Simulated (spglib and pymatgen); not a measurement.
**FeNiP in P-62m**

Space group P-62m (No. 189); a = b = 5.7664 Å, c = 3.4181 Å, α = β = 90.00°, γ = 120.00°

```csv
atom,site,symmetry,x,y,z
Fe,3g,m2m,0.4014,0.4014,0.5000
Ni,3f,m2m,0.0000,0.2571,0.0000
P,2c,-6..,0.3333,0.6667,0.0000
P,1b,-62m,0.0000,0.0000,0.5000
```

How many optical modes are there at Γ, of which symmetry, and which show in IR and Raman spectra?

Point group -6m2, 9 atoms in the primitive cell, 27 modes. Γ = 2A1' + 2A2' + 7E' + A1'' + 4A2'' + 2E''. Acoustic: E' + A2''. IR active: 6E' + 3A2''. Raman active: 2A1' + 6E' + 2E''. Silent: 2A2' + A1''. (Labels as in phonopy's character tables, standard setting.)

The structure is the DFT-relaxed one (GGA, GGA+U or r2SCAN) of Materials Project entry mp-1080653. Analysis: spglib and pymatgen, 0.01 Å.
